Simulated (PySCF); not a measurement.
Gas-phase reaction: 2 MoO₃ + O₂ + 4 HCl = 2 MoO₂Cl₂ + 4 OH

Method: PySCF energies (xtb for GFN2) plus ideal-gas RRHO corrections (1 bar). S°(298 K) at PBE0/def2-TZVP differs from the NASA 1993 table for MoO₃ (+7 J/mol/K); whether the harmonic model or the table's entry is off was not settled. † marks an energy on the PBE0/def2-TZVP geometry and frequencies; other levels use their own. MP2 freezes the core. Open shells (unrestricted): O₂ (multiplicity 3), OH (multiplicity 2, electronic degeneracy 4); the rest are closed-shell singlets. GFN2 has no spin-polarisation term. Spin-orbit splitting is ignored; it lowers the true energy and changes the entropy of OH. B3LYP is the form with VWN-RPA correlation. Mo: scalar-relativistic def2 core potential, no spin-orbit coupling. MP2 isn't extrapolated to the basis-set limit; its ΔH°(298 K) is 21.1 kJ in def2-SVP and 11.0 kJ in def2-TZVPP. The harmonic model lacks anharmonicity and excited electronic states, which grow with temperature; levels with a mode under 35 cm⁻¹ are left out. Strong static correlation: MoO₃. Soft modes under 120 cm⁻¹ make the harmonic entropy rough for MoO₂Cl₂.

```
level              ΔE electronic, kJ  ΔH°(298 K), kJ  ΔS°(298 K), J/K  ΔG°(2000 K), kJ
-----------------  -----------------  --------------  ---------------  ---------------
B3LYP/def2-TZVP†                 -47             -36             -107              139
BLYP/def2-TZVP†                   38              49             -107              224
GFN2-xTB                         -95             -75             -102               95
HF/def2-TZVP†                   -458            -446             -107             -271
M06-2X/def2-TZVP†                -91             -80             -107               95
MP2/def2-SVP†                     10              21             -107              196
MP2/def2-TZVPP†                    0              11             -107              186
PBE0/def2-TZVP                   -70             -59             -107              116
```
ΔH° is lowest at HF/def2-TZVP† and highest at BLYP/def2-TZVP†. No reference value is set beside these.
